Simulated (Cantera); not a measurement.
Predominance diagram of Li at 1627 °C against the partial pressures of O2 and F2 (log10, bar). Cantera with NASA thermochemical tables; ideal gases at 1 bar, condensed phases pure. Candidates: Li(l), LiF(l), Li2O(l). Only these pure phases compete in this equilibrium. Not in the tables: the peroxide.

```
log p(F2) \ log p(O2)
        columns: -7, -6.5, -5.9, -5.4, -4.8, -4.3, -3.8, -3.2, -2.7, -2.2, -1.6, -1.1, -0.5, 0
      0  A A A A A A A A A A A A A A
   -1.4  B B B B B B B B B B B B B B
   -2.7  B B B B B B B B B B B B B B
   -4.1  B B B B B B B B B B B B B B
   -5.4  B B B B B B B B B B B B B B
   -6.8  B B B B B B B B B B B B B B
   -8.1  B B B B B B B B B B B B B B
   -9.5  B B B B B B B B B B B B B B
  -10.9  B B B B B B B B B B B B B B
  -12.2  B B B B B B B B B B B B B B
  -13.6  B B B B B B B B B B B B B B
  -14.9  B B B B B B B B B B B B B B
  -16.3  B B B B B B B B B B B C C C
  -17.6  B B B B B B C C C C C C C C
    -19  B C C C C C C C C C C C C C
```

A: out of reach (another gas would pass 10 bar, or a non-metal would condense); B: LiF(l); C: Li2O(l).
